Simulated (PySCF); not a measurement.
Level of theory: PBE0-D3(BJ)/def2-TZVP (PySCF 2.14.0). Gas-phase values, no solvent. Delta-SCF ions had no search for a lower state. Excitations are Tamm–Dancoff values on a coarser integration grid. The basis has no diffuse functions, so Rydberg states are missing or too high.

Reference species (SMILES): `C=[SiH2]` (neutral, multiplicity 1).

The vertical ionisation energy (Delta-SCF) is 8.75 eV and the brightest of the four lowest singlets (TDA) is 5.60 eV.

Changed species: `[SiH](=C)Br` (X = bromo; the reference has X = H).

**Question.** Give the shifts of the vertical ionisation energy (Delta-SCF) and brightest of the four lowest singlets (TDA).

**Answer.** the vertical ionisation energy (Delta-SCF) falls by 0.15 eV, to 8.60 eV; the brightest of the four lowest singlets (TDA) falls by 0.13 eV, to 5.47 eV.
